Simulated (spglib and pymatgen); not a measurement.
**Nd(BOs)4 in P4₂/n**

Space group P4₂/n, origin choice 1 (No. 86); a = 7.598 Å, b = 7.598 Å, c = 3.996 Å, α = 90.00°, β = 90.00°, γ = 90.00°

| atom | site | symmetry | x | y | z |
|---|---|---|---|---|---|
| Nd | 2b | -4.. | 0.0000 | 0.0000 | 0.5000 |
| B | 8g | 1 | 0.1642 | 0.7184 | 0.1100 |
| Os | 8g | 1 | 0.1064 | 0.3540 | 0.1113 |

Generate every atomic position in the conventional cell.

18 atoms, in fractional coordinates:

```
atom       x       y       z
----  ------  ------  ------
Nd    0.0000  0.0000  0.5000
Nd    0.5000  0.5000  0.0000
B     0.1642  0.7184  0.1100
B     0.2184  0.3358  0.6100
B     0.2816  0.1642  0.8900
B     0.3358  0.7816  0.3900
B     0.6642  0.2184  0.3900
B     0.7184  0.8358  0.8900
B     0.7816  0.6642  0.6100
B     0.8358  0.2816  0.1100
Os    0.1064  0.3540  0.1113
Os    0.1460  0.6064  0.6113
Os    0.3540  0.8936  0.8887
Os    0.3936  0.1460  0.3887
Os    0.6064  0.8540  0.3887
Os    0.6460  0.1064  0.8887
Os    0.8540  0.3936  0.6113
Os    0.8936  0.6460  0.1113
```

Coordinates from mp-15323 of the Materials Project (computed, not measured). (spglib and pymatgen; tolerance 0.01 Å.)
